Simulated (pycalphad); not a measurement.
## Phase fractions of Cu-24.6Mg (at.%)

Computed with pycalphad from the COST 507 light-alloy database (1999), at 1 atm. These are 1990s assessments: newer ones move some temperatures and phases. Amounts are mole fractions of atoms. Diffusion is slow at the low end, where real alloys seldom reach equilibrium.

```tsv
T (K)	LIQUID	LAVES_C15	FCC_A1
1050	1.000	-	-
1000	0.652	0.348	-
950	-	0.726	0.274
900	-	0.725	0.275
850	-	0.725	0.275
800	-	0.725	0.275
750	-	0.725	0.275
700	-	0.725	0.275
650	-	0.726	0.274
600	-	0.727	0.273
550	-	0.729	0.271
500	-	0.730	0.270
450	-	0.732	0.268
400	-	0.734	0.266
350	-	0.736	0.264
```

Database names, with the compositions (at.%) that they take in these runs: LAVES_C15: Cu 67-69 Mg 31-33. FCC_A1 is fcc.
